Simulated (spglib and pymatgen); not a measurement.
Space group P6/mmm (No. 191); a = 5.1469 Å, b = 5.1469 Å, c = 8.1559 Å, α = 90.00°, β = 90.00°, γ = 120.00°

```tsv
atom	site	symmetry	x	y	z
Er	1a	6/mmm	0.0000	0.0000	0.0000
Mn	6i	2mm	0.5000	0.5000	0.2513
Ge	2e	6mm	0.0000	0.0000	0.3429
Ge	2c	-6m2	0.3333	0.6667	0.0000
Ge	2d	-6m2	0.3333	0.6667	0.5000
```

Task: Describe the stacking of atomic layers parallel to (101) and the surface mesh of an ideal cut.

Result: Surface mesh 5.147 Å × 9.644 Å, angle 105.5°, area 47.84 Å². The stacking repeats (up to a lateral shift) every 3.911 Å. Layers (atoms within 0.1 Å grouped), per mesh:

```csv
layer,height (Å),atoms,gap to next (Å)
1,0.02,Ge2,0.35
2,0.37,Mn3,0.32
3,0.69,Ge,0.65
4,1.34,Er,0.65
5,1.99,Ge,0.32
6,2.32,Mn3,0.35
7,2.66,Ge2,1.27
```

The structure is the DFT-relaxed one (GGA, GGA+U or r2SCAN) of Materials Project entry mp-3453. By spglib and pymatgen, symprec 0.01 Å.
